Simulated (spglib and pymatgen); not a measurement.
## CaCuF4: a form to analyse

```yaml
crystal:
  lattice:
    - [-2.69643, 2.69643, 5.14825]
    - [2.69643, -2.69643, 5.14825]
    - [2.69643, 2.69643, -5.14825]
  atoms:
    - { symbol: Ca, position: [0.75000, 0.75000, 0.00000] }
    - { symbol: Ca, position: [0.25000, 0.25000, 0.00000] }
    - { symbol: Cu, position: [0.00000, 0.50000, 0.50000] }
    - { symbol: Cu, position: [0.50000, 0.00000, 0.50000] }
    - { symbol: F, position: [0.94922, 0.44922, 0.14240] }
    - { symbol: F, position: [0.05078, 0.55078, 0.85760] }
    - { symbol: F, position: [0.44922, 0.30682, 0.50000] }
    - { symbol: F, position: [0.55078, 0.69318, 0.50000] }
    - { symbol: F, position: [0.30682, 0.80682, 0.85760] }
    - { symbol: F, position: [0.69318, 0.19318, 0.14240] }
    - { symbol: F, position: [0.80682, 0.94922, 0.50000] }
    - { symbol: F, position: [0.19318, 0.05078, 0.50000] }
```

### Question
Compute the reciprocal basis b1, b2, b3 (a_i·b_j = 2π δ_ij).

### Answer
rows in 1/Å:
```
0.0000  1.1651  0.6102
1.1651  0.0000  0.6102
1.1651  1.1651  0.0000
```

Zone volume 1.657 Å⁻³.

### Question
Reduce the Γ-centred 9×9×9 Monkhorst–Pack mesh by symmetry and time reversal: how many points are left?

### Answer
75 of 729.

### Question
Give a standard band path and its points in this reciprocal basis.

### Answer
This is not unique; one that fits is the path of Hinuma et al. (seekpath, lattice type tI2): Γ–X, X–P, P–N, N–Γ, Γ–M, M–S, S_0–Γ, X–R, G–M.

| point | k1 | k2 | k3 |
|---|---|---|---|
| Γ | 0.0000 | 0.0000 | 0.0000 |
| X | 0.0000 | 0.0000 | 0.5000 |
| P | 0.2500 | 0.2500 | 0.2500 |
| N | 0.0000 | 0.5000 | 0.0000 |
| M | 0.5000 | 0.5000 | -0.5000 |
| S | 0.3186 | 0.6814 | -0.3186 |
| S_0 | -0.3186 | 0.3186 | 0.3186 |
| R | -0.1372 | 0.1372 | 0.5000 |
| G | 0.5000 | 0.5000 | -0.1372 |

Structure: Materials Project mp-12266, relaxed with DFT. Analysis: spglib and pymatgen, 0.01 Å.
